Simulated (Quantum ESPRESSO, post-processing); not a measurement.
# TlSrF3 (cubic perovskite type): gap and tunnelling decay against the lattice constant, part 4 of 4

Wanted: energy, gap and decay constants of TlSrF3 (cubic perovskite type) over a range of lattice constants.

Quantum ESPRESSO 7.5; plane-wave DFT, PBE, GBRV ultrasoft pseudopotentials.

So far. Step 6 (Self-consistent run, a = 4.787 Å): The run needed 11 iterations to bring the estimated error under 1e-09 Ry.

The structure was built from a prototype and need not be the compound's stable phase.

**10. SCF with pw.x, a = 5.075 Å**

Input file a4.scf.in:

```
&control
  prefix = 'a4.scf'
  outdir = './out'
  pseudo_dir = './pseudo'
  calculation = 'scf'
  tprnfor = .true.
/
&system
  ibrav = 0
  nat = 5
  ntyp = 3
  ecutwfc = 40
  ecutrho = 200
  occupations = 'fixed'
  nbnd = 26
/
&electrons
  conv_thr = 1e-09
  mixing_beta = 0.6
  electron_maxstep = 120
/
ATOMIC_SPECIES
  Tl  204.3800  tl_pbe_v1.2.uspp.F.UPF
  F   18.9984  f_pbe_v1.4.uspp.F.UPF
  Sr  87.6200  sr_pbe_v1.uspp.F.UPF
CELL_PARAMETERS angstrom
  5.07500000000000 0.00000000000000 0.00000000000000
  0.00000000000000 5.07500000000000 0.00000000000000
  0.00000000000000 0.00000000000000 5.07500000000000
ATOMIC_POSITIONS crystal
  Tl  0.000000000000 0.000000000000 0.000000000000
  F   0.500000000000 0.500000000000 0.000000000000
  Sr  0.500000000000 0.500000000000 0.500000000000
  F   0.500000000000 0.000000000000 0.500000000000
  F   0.000000000000 0.500000000000 0.500000000000
K_POINTS automatic
  6 6 6 0 0 0
```

Started as:

```sh
OMP_NUM_THREADS=1 mpirun -n 4 pw.x -nk 4 -in a4.scf.in > a4.scf.out
```

What it wrote:

```text
[banner, memory and clock lines left out]
Program PWSCF v.7.5 starts
[...]
Message from routine setup:
[...]
number of electrons       =        44.00
     number of Kohn-Sham states=           26
     kinetic-energy cutoff     =      40.0000  Ry
     charge density cutoff     =     200.0000  Ry
[...]
number of k points=    20
[...]
Dense  grid:    42115 G-vectors     FFT dimensions: (  45,  45,  45)
[...]
negative rho (up, down):  1.148E-01 0.000E+00
     Starting wfcs are   34 randomized atomic wfcs
[...]
negative rho (up, down):  1.157E-01 0.000E+00
[...]
estimated scf accuracy    <       1.08227699 Ry
[...]
negative rho (up, down):  1.162E-01 0.000E+00
[...]
estimated scf accuracy    <       1.01136775 Ry
[...]
negative rho (up, down):  1.171E-01 0.000E+00
[...]
estimated scf accuracy    <       0.01820054 Ry
[...]
negative rho (up, down):  1.165E-01 0.000E+00
[...]
estimated scf accuracy    <       0.00111427 Ry
[...]
negative rho (up, down):  1.161E-01 0.000E+00
[...]
estimated scf accuracy    <       0.00017519 Ry
[...]
negative rho (up, down):  1.162E-01 0.000E+00
[...]
estimated scf accuracy    <       0.00004328 Ry
[...]
negative rho (up, down):  1.162E-01 0.000E+00
[...]
estimated scf accuracy    <       0.00000059 Ry
[...]
negative rho (up, down):  1.162E-01 0.000E+00
[...]
estimated scf accuracy    <       0.00000031 Ry
[...]
negative rho (up, down):  1.162E-01 0.000E+00
[...]
estimated scf accuracy    <       0.00000008 Ry
[...]
negative rho (up, down):  1.162E-01 0.000E+00
[...]
highest occupied, lowest unoccupied level (ev):     0.6994    4.8810
!    total energy              =    -361.54354685 Ry
     estimated scf accuracy    <          8.2E-10 Ry
[...]
one-electron contribution =    -152.53304138 Ry
     hartree contribution      =      99.40632713 Ry
     xc contribution           =    -108.37963463 Ry
     ewald contribution        =    -200.03719796 Ry
     convergence has been achieved in  10 iterations
     negative rho (up, down):  1.162E-01 0.000E+00
[...]
Total force =     0.000000     Total SCF correction =     0.000000
[...]
```

The job ended after 6.5 s (4 MPI ranks of Intel Xeon 6975P-C (Granite Rapids), shared host; peak memory 0.47 GiB).

Read from the output:

- free energy: -4919.0505 eV
- valence top, on the run's zero: 0.6994 eV
- conduction bottom, on the run's zero: 4.881 eV
- gap by band count: 4.182 eV

**11. Complex band structure, a = 5.075 Å**

Input file a4.cbs.in:

```
&inputcond
  outdir = './out'
  prefixl = 'a4.scf'
  band_file = 'a4.cbs'
  ikind = 0
  ewind = 4.0
  epsproj = 1e-05
  nz1 = 7
  energy0 = 9.45
  denergy = -0.35
/
3
  0.00000000 0.00000000 1.00000000
  0.50000000 0.00000000 1.00000000
  0.50000000 0.50000000 1.00000000
31
```

Started as:

```sh
OMP_NUM_THREADS=1 mpirun -n 4 pwcond.x -in a4.cbs.in > a4.cbs.out
```

What it wrote:

```text
[banner, memory and clock lines left out]
Program PWCOND v.7.5 starts
[citation notice left out]

[...]
./out/a4.scf.save/

[...]
negative rho (up, down):  1.162E-01 0.000E+00
     Reading collected, re-writing distributed wavefunctions

===== INPUT FILE containing the left lead =====

     GEOMETRY:

     lattice parameter (alat)  =       9.5904  a.u.
     the volume                =     882.0734 (a.u.)^3
     the cross section         =      91.9750 (a.u.)^2
     l of the unit cell        =       1.0000 (alat)
[...]
Right moving states:
   k1(2pi/a)   k2(2pi/a)   E-Ef (eV)
  -0.2171947   0.0000000  -0.7000000
  -0.2172919   0.0000000  -0.7000000
  -0.2722925   0.0000000  -0.7000000
  -0.3145304  -0.0000000  -0.7000000
 Left moving states:
   k1(2pi/a)   k2(2pi/a)   E-Ef (eV)
   0.2171947   0.0000000  -0.7000000
   0.2172918   0.0000000  -0.7000000
   0.2722925   0.0000000  -0.7000000
   0.3145303  -0.0000000  -0.7000000

---  E-Ef =   -1.0500000  k =    0.5000000   0.5000000
---  ie =         31  ik =          3
 Nchannels of the left tip =            0
 Right moving states:
   k1(2pi/a)   k2(2pi/a)   E-Ef (eV)
 Left moving states:
   k1(2pi/a)   k2(2pi/a)   E-Ef (eV)

[...]
```

It took 2.3 min on 4 MPI ranks; peak memory 0.42 GiB.

Read from the output:

```
peak of the smallest κ at the zone centre : 0.412 Å⁻¹
energy of the peak at the zone centre     : 1.4 eV
peak of the smallest κ at (1/2, 1/2)      : 0.507 Å⁻¹
```

K across = (0, 0) in the cell's reciprocal vectors; values within 0.0025 1/Å of each other count once, columns are sorted by size at each energy, a dash where no further value was kept. Table of Im kz of the slowest decaying states by energy, zero at the highest filled level of the SCF mesh:

| energy (eV) | decay 1 (Å⁻¹) | decay 2 (Å⁻¹) | decay 3 (Å⁻¹) |
| --- | --- | --- | --- |
| -1.05 | 0.061 | 0.463 | 0.8 |
| -0.70 | 0.319 | 0.565 | 0.734 |
| -0.35 | 0.134 | 0.515 | 0.946 |
| 0.00 | 0.095 | 0.204 | 0.437 |
| 0.35 | 0.306 | 0.309 | 0.616 |
| 0.70 | 0.363 | 0.373 | 0.7 |
| 1.05 | 0.402 | 0.75 | 0.886 |
| 1.40 | 0.412 | 0.432 | 0.784 |
| 1.75 | 0.41 | 0.454 | 0.808 |
| 2.10 | 0.398 | 0.471 | 0.824 |
| 2.45 | 0.378 | 0.484 | 0.836 |
| 2.80 | 0.349 | 0.494 | 0.845 |
| 3.15 | 0.311 | 0.501 | 0.851 |
| 3.50 | 0.259 | 0.505 | 0.855 |
| 3.85 | 0.185 | 0.507 | 0.856 |
| 4.55 | 0.503 | 0.778 | 0.869 |
| 4.90 | 0.498 | 0.717 | 0.859 |
| 5.25 | 0.491 | 0.631 | 0.837 |
| 5.60 | 0.481 | 0.5 | 0.813 |
| 5.95 | 0.22 | 0.468 | 0.786 |
| 6.30 | 0.046 | 0.175 | 0.452 |
| 6.65 | 0.107 | 0.357 | 0.432 |
| 7.00 | 0.127 | 0.398 | 0.408 |
| 7.35 | 0.126 | 0.378 | 0.399 |
| 7.70 | 0.103 | 0.341 | 0.376 |
| 8.05 | 0.297 | 0.332 | 0.531 |
| 8.40 | 0.246 | 0.261 | 0.46 |
| 8.75 | 0.124 | 0.188 | 0.333 |
| 9.10 | 0.116 | 0.234 | 0.367 |
| 9.45 | 0.53 | 0.549 | 1.26 |

**12. The series side by side**

Energy, gap and decay by lattice constant:

| a (Å) | energy over the lowest (eV a cell) | gap on the mesh (eV) | slowest κ at mid-gap (1/Å) | at k across | peak of κ at the zone centre (1/Å) |
| --- | --- | --- | --- | --- | --- |
| 4.500 | 0.499 | 4.42 | 0.327 | the zone centre | - |
| 4.644 | 0.099 | 4.43 | 0.347 | the zone centre | - |
| 4.787 | 0.000 | 4.40 | 0.366 | the zone centre | - |
| 4.931 | 0.118 | 4.32 | 0.383 | the zone centre | - |
| 5.075 | 0.392 | 4.18 | 0.398 | the zone centre | 0.412 |

**13. A check by hand**

Through 10 Å of barrier T ∝ exp(−2κd) is exp(−20 × 0.327) = 0.0014 at a = 4.500 Å and exp(−20 × 0.398) = 0.00035 at 5.075 Å, interfaces aside.

**14. Outcome**

| Quantity | Value |
| --- | --- |
| lattice constant of least energy | 4.773 Å |
| at a = 4.500 Å: gap, slowest decay at mid-gap | 4.42 eV, 0.327 1/Å |
| at a = 4.644 Å: gap, slowest decay at mid-gap | 4.43 eV, 0.347 1/Å |
| at a = 4.787 Å: gap, slowest decay at mid-gap | 4.40 eV, 0.366 1/Å |
| at a = 4.931 Å: gap, slowest decay at mid-gap | 4.32 eV, 0.383 1/Å |
| at a = 5.075 Å: gap, slowest decay at mid-gap | 4.18 eV, 0.398 1/Å |

In words: At a = 4.787 Å, the point nearest the energy minimum, the gap is 4.40 eV and the slowest state decays with κ = 0.366 1/Å at mid-gap (PBE, GBRV ultrasoft). A third-order Birch-Murnaghan fit puts the least energy at a = 4.773 Å. As the lattice grows from 4.50 to 5.08 Å the gap changes direction (4.42 to 4.18 eV) and the slowest decay at mid-gap rises (0.327 to 0.398 1/Å). Of the three points across the current, the slowest decay belongs to the zone centre throughout. In a two-band model κ at mid-gap is 0.5123 √(m* E_g/4) with m* in electron masses; the values here ask for m* of 0.37 to 0.58, while κ/E_g runs from 0.074 to 0.095 1/(Å eV). κ at mid-gap is interpolated between grid points. Where the gap is indirect this mass is a fitting number, not a band mass. The cubic structure is imposed; its stability was not tested, and many such compounds tilt or take other structures. Only three points across the current were solved, and the gap is that of the SCF mesh. A semilocal gap is too small, and so are decay constants deep inside it. Spin-orbit coupling is left out; depending on the atoms that carry the levels of interest, it can split and shift them by tenths of an eV to an eV or more.

[Logs are printed without paths, hosts, clocks, repeated set-up lines and the standing remarks that a program may print on its own settings, such as how far it seeks lower states.]

[Hosts, paths, dates, database ids (printed as entryN), source tags and the programs' standing remarks are cut or masked in the printed files.]

[Maps of the electrostatic potential energy from the unnamed code leave out the sawtooth potential of an applied field or a dipole correction, so their vacuum need not be flat; planar profiles and work functions include it.]
